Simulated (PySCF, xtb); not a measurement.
Si(AsH2)(F)2(Me) (CH5AsF2Si), SMILES [AsH2][Si](F)(F)C.

GFN2-xTB in xtb at its own geometry gives an orbital gap of 5.16 eV and a dipole moment of 2.82 D.

Coordinates come from a B3LYP-D3(BJ)/def2-SVP optimisation. This is a generated structure with no PubChem entry under its InChIKey; it may be hypothetical.

Q: What does ωB97X/def2-TZVP in PySCF give? (Estimate from the structure and the level; the computed values follow.)

A: gap 12.13 eV (levels -9.98 and 2.15 eV), dipole 2.51 D.
